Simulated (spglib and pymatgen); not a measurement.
## YbRh in Pm-3m

```cif
data_RhYb
_chemical_formula_sum 'Yb1 Rh1'
_space_group_name_H-M_alt 'Pm-3m'
_space_group_IT_number 221
_space_group_name_Hall '-P 4 2 3'
_cell_length_a 3.32075
_cell_length_b 3.32075
_cell_length_c 3.32075
_cell_angle_alpha 90.000
_cell_angle_beta 90.000
_cell_angle_gamma 90.000
loop_
_atom_site_label
_atom_site_type_symbol
_atom_site_symmetry_multiplicity
_atom_site_Wyckoff_symbol
_atom_site_fract_x
_atom_site_fract_y
_atom_site_fract_z
_atom_site_occupancy
Yb1 Yb 1 b 0.50000 0.50000 0.50000 1
Rh1 Rh 1 a 0.00000 0.00000 0.00000 1
```

### Question
What layers does a cut along (211) meet, and what is the surface unit cell?

### Answer
Surface mesh 4.696 Å × 5.752 Å, angle 90.0°, area 27.01 Å². The stacking repeats (up to a lateral shift) every 1.356 Å. Layers (atoms within 0.1 Å grouped), per mesh:

```csv
layer,height (Å),atoms,gap to next (Å)
1,0.00,Rh Yb,1.36
```

Structure: Materials Project mp-567089, relaxed with DFT. Worked out with spglib and pymatgen to 0.01 Å.
